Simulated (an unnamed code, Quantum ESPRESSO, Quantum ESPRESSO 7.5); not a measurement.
# 1T-PdSeTe, 1 layer: biaxial strain by an ASE script

Wanted: deformation of the bands of 1T-PdSeTe, 1 layer, driven from Python.

Program: Quantum ESPRESSO 7.5. Level of theory: plane-wave DFT, PBE, GBRV ultrasoft pseudopotentials (geometry by the unnamed code with PAW datasets; geometry under PBE). Results are calculated unless marked as measured.

### Step 1. The structure

The cell holds 3 atoms: 1 Te, 1 Pd and 1 Se. Its edges and angles: a = 3.880 Å, b = 3.880 Å, c = 17.461 Å, α = 90.0°, β = 90.0°, γ = 120.0°. It derives from PdSeTe. Vacuum lies along c.

This sheet is a model structure: its symmetry is held, and its stability is not tested here.

### Step 2. Geometry from the unnamed code

The geometry comes first, from a plane-wave PAW code, so that the later runs on this slab share one structure.

input.yaml reads:

```yaml
crystal:
  lattice:
    - [3.88, 0.0, 0.0]
    - [-1.94, 3.3601785667, 0.0]
    - [0.0, 0.0, 17.4605597226]
  atoms:
    - { symbol: Te, position: [0.6666666667, 0.3333333333, 0.4295394947] }
    - { symbol: Pd, position: [0.0, 0.0, 0.5107297601] }
    - { symbol: Se, position: [0.3333333333, 0.6666666667, 0.5704605053] }
kpoints:
  mp_grid: { grid: [12, 12, 1] }
hamiltonian:
  xc: pbe
scf:
  occupations: { method: fermi_dirac, width: 0.05 }
  convergence: { dr2_threshold: 1.0e-08 }
efield:
  axis: 3
  dipole_correction: true
  ramp_position: 0.97
  ramp_width: 0.04
relax:
  f_tol: 0.01
  cell: { fix: [c, alpha, beta] }
output:
  write_potential: true
  write_density: true
  volumetric_format: npy
```

Started as:

```bash
$ dft run input.yaml --threads 4 --pin off --max-ram 8192MiB --backend cpu --events-out ev --progress --plain --runs-dir out
```

Numbers of over 12 decimals in the logs are rounded to 6 here.

The program printed:

```text
Warning: relax.cell: scf.convergence.dr2_threshold = 1e-8 eV is looser than the 3e-10 eV advised for a relaxation that steers and ends on the stress (1e-10 eV for each atom of the cell: 3). What an SCF threshold leaves in a stress goes as its square root, and in the free energy as the threshold itself, and one threshold admits the most on a small cell: [figures from the program's tests cut] Set scf.convergence.dr2_threshold to 3e-10 eV or tighter. The threshold is an SCF's pass mark: one that does not reach it within its budget of iterations ends unconverged, or closes short of it on a stop that the run arms, and scf.convergence.dr2_threshold's page says what that costs each kind of run
Engine: dft, aarch64-unknown-linux-gnu
Pseudopotentials: kind: paw
Pseudopotential: Te, paw, valence charge 16, recommended cutoff 420 eV (normal), Te.paw
Pseudopotential: Pd, paw, valence charge 18, recommended cutoff 420 eV (normal), Pd.paw
Pseudopotential: Se, paw, valence charge 16, recommended cutoff 420 eV (normal), Se.paw
Functional definition: PBE
  parameter kappa = 0.804
  parameter beta = 0.066725
  exchange = pbe_x(kappa = kappa, mu = beta*pi^2/3)
  correlation = pbe_c(beta = beta)
Crystal: 3 atoms, lattice volume = 227.642 Å³
Basis set: ecut = 420 eV, 4475 PW (Γ), exchange–correlation on 54×54×240 points (8 copies of the dense FFT grid, shifted against one another)
Bands: 30, of which v1, the nominal top of the filled ones, is band 25 counted from 1 (24 counted from 0)
Symmetry: 6 space group operations
Space group: P3m1 (ITA 156), of the structure as read, at distance tolerance 6.1e-5 Å
k-points: 19 of 144 (time reversal used)
Non-local potential: Te, projectors of the file, l = 0: 2, l = 1: 2, l = 2: 2, l = 3: 2
Non-local potential: Pd, projectors of the file, l = 0: 2, l = 1: 2, l = 2: 2, l = 3: 1
Non-local potential: Se, projectors of the file, l = 0: 2, l = 1: 2, l = 2: 3, l = 3: 1
PAW form: soft (Blöchl's): semilocal exchange-correlation on the pseudo side does not see the compensation charge
PAW one-centre angular grid: Te, 590 points (default); XC on 64 Gauss nodes
PAW one-centre angular grid: Pd, 590 points (default); XC on 64 Gauss nodes
PAW one-centre angular grid: Se, 590 points (default); XC on 64 Gauss nodes
Initial density: superposition of atomic densities (neutral atoms: chi_scale 0, normalization atom), corrected by the library's trained network
Initial wavefunctions: pseudopotential atomic-orbital guess
Functional: x = pbe(κ = 0.804, μ = 0.219515), c = pbe(β = 0.066725)
SCF iter   1: F=—  HF=-19422.373251 eV  |F-HF|=—  |Δ(HF+E_count)|=         —  Δρ=2.49e-3  dr2=5.17e-2  ethr=1.77e-3  p=-0.041 e·Å  D=-3.24e-2 V/Å  ΔV_dip=0.57 eV  dr2_dipole=1.17e-2  V_vac-E_F(+/−)=5.07/4.51 eV  ⟨swp⟩=9.2  Hψ=2910  notcnv=0
efield: sawtooth ramp at fractional position 0.9700 (set: `efield.ramp_position`, or a place that a band, a saddle search or an elastic batch's reference lends), width 0.0400; the density the first Hamiltonian is built on has a dipole p = -0.041 e·Å; the dipole correction subtracts the counter field D = -3.24e-2 V/Å, which shifts the + side's vacuum level by +0.57 eV against the − side's; the planar-averaged density in the ramp window peaks in size at 2.7e-5 e/Å³
preconditioner: auto → Resta (q_TF=auto, 2.119 Å⁻¹)  ε∞=2.7  [insulator: Δε(μ)=0.390 eV  Ē_g=8.779 eV  σ=0.050 eV  W_gap=0.96  n_scr=40 (ndim 8)  ℏωp=11.5 eV  f_vac=0.664  D(μ)=0.11/eV (n_scr^D=0)  ε∞_Penn≈2.7  vacuum switching on, ρ_ref=5.6e-3 e/Å³]
SCF iter   2: F=—  HF=-19422.374010 eV  |F-HF|=—  |Δ(HF+E_count)|=   7.59e-4  Δρ=2.81e-3  dr2=8.63e-2  ethr=1.03e-4  p=-0.073 e·Å  D=-5.82e-2 V/Å  ΔV_dip=1.02 eV  dr2_dipole=2.01e-2  V_vac-E_F(+/−)=5.29/4.27 eV  ⟨swp⟩=3.1  Hψ=1022  notcnv=0  defer=1
preconditioner: auto → LDOS  [insulator: Δε(μ)=0.303 eV  Ē_g=8.786 eV  σ=0.050 eV  W_gap=0.90  n_scr=40 (ndim 8)  ℏωp=11.5 eV  f_vac=0.664  D(μ)=0.23/eV (n_scr^D=2)  ε∞_Penn≈2.7  β→1.0]
SCF iter   3: F=—  HF=-19422.366285 eV  |F-HF|=—  |Δ(HF+E_count)|=   7.73e-3  Δρ=9.85e-4  dr2=7.52e-3  ethr=1.03e-4  p=-0.057 e·Å  D=-4.51e-2 V/Å  ΔV_dip=0.79 eV  dr2_dipole=1.01e-3  V_vac-E_F(+/−)=5.16/4.37 eV  ⟨swp⟩=3.4  Hψ=820  notcnv=0  defer=1
SCF iter   4: F=—  HF=-19422.365251 eV  |F-HF|=—  |Δ(HF+E_count)|=   1.03e-3  Δρ=5.40e-4  dr2=1.01e-3  ethr=1.50e-5  p=-0.058 e·Å  D=-4.63e-2 V/Å  ΔV_dip=0.81 eV  dr2_dipole=3.48e-6  V_vac-E_F(+/−)=5.14/4.33 eV  ⟨swp⟩=2.0  Hψ=858  notcnv=0  defer=1
SCF iter   5: F=—  HF=-19422.365120 eV  |F-HF|=—  |Δ(HF+E_count)|=   1.32e-4  Δρ=6.23e-5  dr2=1.77e-5  ethr=2.03e-6  p=-0.058 e·Å  D=-4.62e-2 V/Å  ΔV_dip=0.81 eV  dr2_dipole=3.34e-6  V_vac-E_F(+/−)=5.14/4.34 eV  ⟨swp⟩=2.0  Hψ=780  notcnv=0  defer=1
SCF iter   6: F=—  HF=-19422.365149 eV  |F-HF|=—  |Δ(HF+E_count)|=   2.96e-5  Δρ=2.27e-5  dr2=1.24e-6  ethr=3.55e-8  p=-0.058 e·Å  D=-4.63e-2 V/Å  ΔV_dip=0.81 eV  dr2_dipole=1.43e-8  V_vac-E_F(+/−)=5.14/4.33 eV  ⟨swp⟩=2.7  Hψ=1033  notcnv=0  defer=1
SCF iter   7: F=—  HF=-19422.365171 eV  |F-HF|=—  |Δ(HF+E_count)|=   2.19e-5  Δρ=6.28e-6  dr2=1.29e-7  ethr=2.49e-9  p=-0.058 e·Å  D=-4.63e-2 V/Å  ΔV_dip=0.81 eV  dr2_dipole=2.20e-9  V_vac-E_F(+/−)=5.14/4.33 eV  ⟨swp⟩=2.0  Hψ=746  notcnv=0  defer=1
SCF iter   8: F=-19422.365171 eV  HF=-19422.365171 eV  |F-HF|=7.66e-9  |Δ(HF+E_count)|=   1.15e-7  Δρ=1.58e-6  dr2=6.68e-9  ethr=2.00e-11  p=-0.058 e·Å  D=-4.63e-2 V/Å  ΔV_dip=0.81 eV  dr2_dipole=4.26e-12  V_vac-E_F(+/−)=5.14/4.33 eV  ⟨swp⟩=8.0  Hψ=4004  notcnv=0
SCF 1 converged in 8 iterations: F = -19422.365171 eV  dr2 = 6.68e-9
  greatest PAW one-centre occupation: 1.000 electrons in one spin orbital (limit 2), on the Se atom at site 2 (counted from 0), in its partial waves of l = 2
relax step   1: F+E_penalty+E_count = -19422.36517125 eV  Δ(F+E_penalty+E_count) = +0.000e0 eV  max|allowed force component| = 1.816e0 eV/Å  Δτ_max = 0.0000 Å  P = +1.867 GPa  Ω = 227.642 Å³  fix = [c, alpha, beta]  reactions: c +1.705 GPa  (8 SCF iters, accepted)
Crystal: 3 atoms, lattice volume = 228.996 Å³
Basis set: ecut = 420 eV, 4511 PW (Γ), exchange–correlation on 54×54×240 points (8 copies of the dense FFT grid, shifted against one another)
Initial density: handed on by an earlier stage of this run
Initial wavefunctions: those handed on with the density
iter 1 solved again at ethr=1.41e-4 eV; its pass at ethr=3.10e-3 eV (dr2=7.07e-2 eV) is discarded
[...]
SCF iter   8: F=-19422.573264 eV  HF=-19422.573264 eV  |F-HF|=6.24e-9  |Δ(HF+E_count)|=   3.47e-8  Δρ=1.17e-6  dr2=3.84e-9  ethr=2.00e-11  p=-0.057 e·Å  D=-4.51e-2 V/Å  ΔV_dip=0.79 eV  dr2_dipole=5.83e-11  V_vac-E_F(+/−)=5.26/4.47 eV  ⟨swp⟩=7.8  Hψ=3733  notcnv=0
SCF 3 converged in 8 iterations: F = -19422.573264 eV  dr2 = 3.84e-9
relax step   3: F+E_penalty+E_count = -19422.57326373 eV  Δ(F+E_penalty+E_count) = -1.764e-2 eV  max|allowed force component| = 3.878e-2 eV/Å  Δτ_max = 0.0455 Å  P = -0.090 GPa  Ω = 229.306 Å³  energy of the carried Pulay correction = -1.090e-4 eV  fix = [c, alpha, beta]  reactions: c -0.054 GPa  (8 SCF iters, accepted)
[...]
relax step   4: F+E_penalty+E_count = -19422.57355427 eV  Δ(F+E_penalty+E_count) = -2.905e-4 eV  max|allowed force component| = 3.782e-3 eV/Å  Δτ_max = 0.0016 Å  P = -0.012 GPa  Ω = 228.783 Å³  energy of the carried Pulay correction = -7.478e-5 eV  fix = [c, alpha, beta]  reactions: c +0.003 GPa  (7 SCF iters, accepted)
Initial wavefunctions: pseudopotential atomic-orbital guess (no wavefunctions were taken with the density)
iter 1 solved again at ethr=2.99e-6 eV; its pass at ethr=3.10e-3 eV (dr2=1.49e-3 eV) is discarded
SCF iter   1: F=—  HF=-19422.571657 eV  |F-HF|=—  |Δ(HF+E_count)|=         —  Δρ=8.85e-5  dr2=4.44e-7  ethr=2.99e-6  p=-0.057 e·Å  D=-4.51e-2 V/Å  ΔV_dip=0.79 eV  dr2_dipole=1.04e-8  V_vac-E_F(+/−)=5.26/4.47 eV  ⟨swp⟩=3.0  Hψ=4166  notcnv=0
efield: sawtooth ramp at fractional position 0.9700 (set: `efield.ramp_position`, or a place that a band, a saddle search or an elastic batch's reference lends), width 0.0400; the density the first Hamiltonian is built on has a dipole p = -0.057 e·Å; the dipole correction subtracts the counter field D = -4.51e-2 V/Å, which shifts the + side's vacuum level by +0.79 eV against the − side's; the planar-averaged density in the ramp window peaks in size at 1.1e-5 e/Å³
eigensolver tolerance schedule: the retry pair's looser diagonalisation over-reported the residual by 3361.79 of it (diagonalisation noise at an unbounded share of the residual, at the tolerance the schedule requests for it); recorded, not acted on — ethr = c·dr2/N_el stays at c = 1.0e-1
preconditioner: auto → Resta (q_TF=auto, 2.117 Å⁻¹)  ε∞=2.8  [insulator: Δε(μ)=0.509 eV  Ē_g=8.511 eV  σ=0.050 eV  W_gap=0.98  n_scr=40 (ndim 8)  ℏωp=11.5 eV  f_vac=0.653  D(μ)=0.03/eV (n_scr^D=0)  ε∞_Penn≈2.8  vacuum switching on, ρ_ref=5.3e-3 e/Å³]
SCF iter   2: F=—  HF=-19422.572927 eV  |F-HF|=—  |Δ(HF+E_count)|=   1.27e-3  Δρ=4.44e-5  dr2=1.50e-7  ethr=8.89e-10  p=-0.057 e·Å  D=-4.51e-2 V/Å  ΔV_dip=0.79 eV  dr2_dipole=1.10e-8  V_vac-E_F(+/−)=5.26/4.47 eV  ⟨swp⟩=3.7  Hψ=1397  notcnv=0
SCF iter   3: F=—  HF=-19422.573479 eV  |F-HF|=—  |Δ(HF+E_count)|=   5.53e-4  Δρ=1.65e-5  dr2=2.66e-7  ethr=3.00e-10  p=-0.057 e·Å  D=-4.51e-2 V/Å  ΔV_dip=0.79 eV  dr2_dipole=4.81e-8  V_vac-E_F(+/−)=5.26/4.47 eV  ⟨swp⟩=3.1  Hψ=931  notcnv=0
SCF iter   4: F=—  HF=-19422.573601 eV  |F-HF|=—  |Δ(HF+E_count)|=   1.22e-4  Δρ=4.87e-6  dr2=8.80e-8  ethr=3.00e-10  p=-0.057 e·Å  D=-4.51e-2 V/Å  ΔV_dip=0.79 eV  dr2_dipole=2.73e-8  V_vac-E_F(+/−)=5.26/4.47 eV  ⟨swp⟩=2.5  Hψ=754  notcnv=0
SCF iter   5: F=—  HF=-19422.573618 eV  |F-HF|=—  |Δ(HF+E_count)|=   1.65e-5  Δρ=2.64e-6  dr2=1.27e-8  ethr=1.76e-10  p=-0.057 e·Å  D=-4.51e-2 V/Å  ΔV_dip=0.79 eV  dr2_dipole=6.16e-13  V_vac-E_F(+/−)=5.26/4.47 eV  ⟨swp⟩=2.3  Hψ=679  notcnv=0
SCF iter   6: F=-19422.573623 eV  HF=-19422.573622 eV  |F-HF|=1.03e-6  |Δ(HF+E_count)|=   4.34e-6  Δρ=6.81e-7  dr2=5.32e-10  ethr=2.00e-11  p=-0.057 e·Å  D=-4.51e-2 V/Å  ΔV_dip=0.79 eV  dr2_dipole=1.61e-12  V_vac-E_F(+/−)=5.26/4.47 eV  ⟨swp⟩=14.1  Hψ=3850  notcnv=0
SCF 5 converged in 6 iterations: F = -19422.573623 eV  dr2 = 5.32e-10
relax step   5: F+E_penalty+E_count = -19422.57362291 eV  Δ(F+E_penalty+E_count) = -6.864e-5 eV  max|allowed force component| = 3.789e-3 eV/Å  Δτ_max = 0.0000 Å  P = -0.013 GPa  Ω = 228.783 Å³  fix = [c, alpha, beta]  reactions: c +0.002 GPa  stress off target by 1.99e-2 GPa on what of the cell is left free  SCF on the basis re-selected at this cell (its energy is not comparable with the rows above)  (6 SCF iters)
basis re-selected at this cell: Δ(F+E_penalty+E_count) = -6.864e-5 eV, ΔP = -0.001 GPa vs the last step (what re-selecting the basis moved, of the pressure what is left beyond the Pulay correction that the steps carried, after the strain that the cell walked since its last selection, with what the two solves' SCF thresholds leave and, on support functions, any second-order correction that the steps lacked; it is no m [...]
WARN: The input density's exchange-correlation potential varies sharply where the density is thin. Do not read a vacuum level from v_tot or v_xc, or from such a field of the output density. On a cell that repeats whose density bears no net charge and no dipole along the vacuum's axis use v_es (v_loc + v_h of the components); under efield.dipole_correction with no amplitude use v_es + v_field, which holds any external [...]
SCF converged after 6 iterations
Free energy (F): -19422.573623 eV
Harris-Foulkes:  -19422.573622 eV  (|F-HF|=1.03e-6)
Internal energy: -19422.573154 eV  (E = F + TS)
E sigma→0 (E₀):  -19422.573388 eV
Entropy (-TS):   -0.000469 eV (-0.156 meV/atom)
Fermi energy:    0.184621 eV
Dipole field:    D = -0.045103 V/Å  (p = -0.057026 e·Å, saw-weighted, corrected)
Work function:   Φ+ = 5.2566 eV   Φ− = 4.4690 eV
Levels:          The Fermi level and band energies are counted from a zero that moves with the ramp; work functions are not
--- Per-component energies (eV) ---
  E_band       = -1424.090011
  E_kinetic    = 810.040815
  E_local      = -35379.306910  (includes V_loc(G=0)·N_el)
  E_nonlocal   = -689.233364
  E_hartree    = 17368.650945
  E_xc         = -396.217886
  E_vxc        = -412.643889  (∫ρ·V_xc dr)
  E_paw        = -10323.923789  (= ΣΔE_a)
  E_vpaw       = -490.790876  (= ΣTr[D̂ρ^β])
  E_aug_tail   = -0.000596  (compensation charges beyond the density's cutoff)
  E_efield     = 0.001286  (sawtooth field / dipole correction)
  E_vefield    = 0.541379  (∫n·V_field dr)
  E_ewald      = 9187.416345
  E_smearing   = -0.000469  (= −TS)
  E_closure    = -0.000000  (closes the sum)
  Σ components = -19422.573623   (vs F -19422.573623, Δ=0.00e0)
--- Forces (eV/Å), atoms counted from 1 ---
  atom   1  Te     0.00000000     0.00000000    -0.00293213
  atom   2  Pd     0.00000000    -0.00000000     0.00378571
  atom   3  Se    -0.00000000    -0.00000000    -0.00086493
  max |Σ_I F_I| component: 1.14e-5 eV/Å
--- Stress (GPa, compression-positive) ---
       -0.019886       0.000000      -0.000000
        0.000000      -0.019886       0.000000
        0.000000       0.000000       0.002074
  P = ⅓ Tr σ = -0.0126 GPa (-0.126 kbar)
--- Band table (eV; the first three rows and the last of 19) ---
  k-point 0: bands = [... 21 lower, -1.7811, -0.6337, -0.0367, -0.0367, 1.9466, 1.9466, 3.9019, 4.8910, ... 1 higher]
  k-point 1: bands = [... 21 lower, -1.8558, -0.5612, -0.2796, -0.1050, 1.5184, 1.8674, 4.0663, 5.0394, ... 1 higher]
  k-point 2: bands = [... 21 lower, -2.1066, -0.8542, -0.3379, -0.2682, 0.7208, 1.7298, 4.4134, 5.2765, ... 1 higher]
  k-point 18: bands = [... 21 lower, -3.0750, -2.2421, -1.8206, -1.6735, 0.4947, 1.1398, 5.6180, 6.6502, ... 1 higher]
--- Relaxed structure (4 steps of the walk, 4 accepted, 1 SCFs on fresh bases) ---
  F+E_penalty+E_count = -19422.57362291 eV   max|allowed force component| = 3.789e-3 eV/Å   (the final SCF, on the basis selected at the relaxed cell)
  cell:  # Å, volume = 228.7827 Å³
    - [3.889710, 7.18684983138553e-19, 0]
    - [-1.944855, 3.368588, 0]
    - [0, 0, 17.4605597226]
  atoms:
    - { symbol: Te, position: [0.666667, 0.333333, 0.425432] }
    - { symbol: Pd, position: [0, 0, 0.506248] }
    - { symbol: Se, position: [0.333333, 0.666667, 0.579049] }
```

The job ended after 12 s (4 threads of Arm Neoverse V2, shared host; peak memory 0.64 GiB; 46 s of CPU time).

The steps of the relaxation:

```
step  energy less that of the first step (eV)  largest force component (eV/Å)  pressure (GPa)  volume (Å³)
   1                                   0.0000                          1.8163            1.87       227.64
   2                                  -0.1904                          0.3909           -0.67       229.00
   3                                  -0.2081                          0.0388           -0.09       229.31
   4                                  -0.2084                          0.0038           -0.01       228.78
  5*                                  -0.2085                          0.0038           -0.01       228.78
```

Relaxation steps marked * repeat the geometry before them on a plane-wave basis chosen anew for their cell, so energy and pressure can jump there.

```
cell as run  before  after  change
      a (Å)   3.880  3.890  +0.3 %
      b (Å)   3.880  3.890  +0.3 %
```

The atoms that moved most (Å, along periodic axes as changes of fractional coordinates times the final cell, across vacuum about the mean position):

```
atom     dx     dy      dz  length
 Se3  0.000  0.000   0.150   0.150
 Pd2  0.000  0.000  -0.078   0.078
 Te1  0.000  0.000  -0.072   0.072
```

The relaxed structure:

```cif
data_structure
_symmetry_space_group_name_H-M 'P 1'
_symmetry_Int_Tables_number 1
_cell_length_a 3.8897
_cell_length_b 3.8897
_cell_length_c 17.4606
_cell_angle_alpha 90.000
_cell_angle_beta 90.000
_cell_angle_gamma 120.000
_cell_volume 228.78
loop_
_atom_site_label
_atom_site_type_symbol
_atom_site_fract_x
_atom_site_fract_y
_atom_site_fract_z
_atom_site_occupancy
Te1 Te 0.66667 0.33333 0.42543 1
Pd2 Pd 0.00000 0.00000 0.50625 1
Se3 Se 0.33333 0.66667 0.57905 1
```

This step gave:

```
free energy                                                      : -19422.5736 eV
energy at zero smearing                                          : -19422.5734 eV
Fermi energy                                                     : 0.1846 eV
gap by band count                                                : 0.5087 eV
symmetry operations                                              : 6
dipole along the normal                                          : -0.05703 e·Å
vacuum level at the upper face over a Fermi level inside the gap : 5.257 eV
vacuum level at the lower face over a Fermi level inside the gap : 4.469 eV
```

(Part 1 of 2 ends here.)

[Logs are printed without paths, hosts, clocks, repeated set-up lines and the standing remarks that a program may print on its own settings, such as how far it seeks lower states.]

[Hosts, paths, dates, database ids (printed as entryN), source tags and the programs' standing remarks are cut or masked in the printed files.]

[Maps of the electrostatic potential energy from the unnamed code leave out the sawtooth potential of an applied field or a dipole correction, so their vacuum need not be flat; planar profiles and work functions include it.]
